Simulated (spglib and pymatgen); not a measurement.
Simulated powder pattern, Cu Kα1, λ = 1.54056 Å (kinematic, ideal powder, no thermal factors, no anomalous dispersion; the 14 strongest lines at most, above 1 %, up to 2θ = 90°):

| 2θ (°) | I/Imax (%) |
|---|---|
| 28.00 | 18 |
| 28.90 | 40 |
| 28.94 | 49 |
| 31.59 | 100 |
| 35.62 | 11 |
| 40.68 | 15 |
| 46.50 | 13 |
| 49.55 | 41 |
| 52.93 | 24 |
| 58.38 | 33 |
| 59.96 | 17 |
| 75.43 | 8.3 |
| 81.33 | 8.3 |
| 81.41 | 15 |

Q: Pick the candidate that matches the pattern.
A. LaInO3, Pnma (No. 62), a = 5.9538 Å, b = 8.2542 Å, c = 5.7362 Å, α = β = γ = 90.00°
B. GdInO3, P6₃cm (No. 185), a = b = 6.3672 Å, c = 12.3480 Å, α = β = 90.00°, γ = 120.00°
C. Ba2In2O5, Ima2 (No. 46), a = 16.8067 Å, b = 6.1502 Å, c = 6.0000 Å, α = β = γ = 90.00°
D. GdGaO3, Pnma (No. 62), a = 5.6197 Å, b = 7.7033 Å, c = 5.3732 Å, α = β = γ = 90.00°

A: B, GdInO3, P6₃cm (No. 185), a = b = 6.3672 Å, c = 12.3480 Å, α = β = 90.00°, γ = 120.00°

Other candidates: LaInO3, DFT-relaxed, Materials Project mp-11623; GdGaO3, DFT-relaxed, Materials Project mp-18656; Ba2In2O5, DFT-relaxed, Materials Project mp-20546.

Coordinates from mp-1212640 of the Materials Project (computed, not measured). Analysis: spglib and pymatgen, 0.01 Å.
